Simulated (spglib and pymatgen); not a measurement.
Space group P-43m (No. 215); a = b = c = 5.939 Å, α = β = γ = 90.00°

```json
[
 {"atom": "Li", "site": "3d", "symmetry": "-42.m", "x": "0.0000", "y": "0.0000", "z": "0.5000"},
 {"atom": "Cr", "site": "1a", "symmetry": "-43m", "x": "0.0000", "y": "0.0000", "z": "0.0000"},
 {"atom": "S", "site": "4e", "symmetry": ".3m", "x": "0.2074", "y": "0.2074", "z": "0.2074"}
]
```

**Question.** Decompose the zone-centre vibrations into irreducible representations and say which are IR or Raman active.

**Answer.** Point group -43m, 8 atoms in the primitive cell, 24 modes. Γ = A1 + E + 2T1 + 5T2. Acoustic: T2. IR active: 4T2. Raman active: A1 + E + 4T2. Silent: 2T1. (Labels as in phonopy's character tables, standard setting.)

The structure is the DFT-relaxed one (GGA, GGA+U or r2SCAN) of Materials Project entry mp-753982. By spglib and pymatgen, symprec 0.01 Å.
